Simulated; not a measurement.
# A worked fit of the energy of slabs against their depth, with one run withheld: a (100) slab of AgCl (cut from a parent of space group no. 225; 4 atoms in the cell)

```
AgCl
1.0
    3.90482     0.00000     0.00000
   -3.90482     3.90482     0.00000
    0.00000     0.00000    16.76120
Ag Cl
2 2
Direct
  0.00000   0.00000   0.58237
  0.00000   0.50000   0.41763
  0.00000   0.00000   0.41763
  0.00000   0.50000   0.58237
```
(The smallest cell of the table.)

Method: PBE (plane waves, PAW).

Base settings: basis.ecutwfc = 30.9 Ry; kpoints.mp_grid.grid = 8 8 1; hamiltonian.xc = pbe; hamiltonian.pseudopotentials = {kind: paw} (the program's default PAW files); scf.occupations.method = fermi_dirac; scf.occupations.width = 0.0015 Ry.

The starting cell has typed, rounded lattice constants, without a prior relaxation at this level. The slab is cut from that crystal, and its faces are unrelaxed. Its lattice was rescaled by up to half a per cent. Spin polarisation is off, though cut faces can carry moments; a gap of a slab can lie between surface states.

Deep slabs follow E = 2Aγ + N·e, so a straight line through E against N gives the surface energy without a separate bulk run; a round N·e is taken off to keep the numbers short. The area A is 15.248 Å².

| atoms N | E − N·(-4335.432 eV) (eV) |
|---|---|
| 4 | 0.1584 |
| 8 | 0.1197 |
| 12 | ? |
| 16 | 0.0377 |
| 20 | -0.0033 |

### Question
Fit the line to the 4 rows given and predict the withheld one.

### Answer
Means: x̄ = 12.000, ȳ = 0.078125. Σ(x − x̄)(y − ȳ) = -1.622 and Σ(x − x̄)² = 160.0, so b = -0.01014 and a = ȳ − b·x̄ = 0.19981; γ = a/2A = 0.105 J/m² (unrelaxed) and e = -4335.4421 eV per atom. The largest residual of the fitted rows is 0.0010. At x = 12 the line gives 0.0781 eV. The run gave 0.0787 eV, a miss of 0.0006 eV. The rows were chosen because the form fits them, the withheld one included, so this shows the method and is no test of the form.

Keys are those of the program.
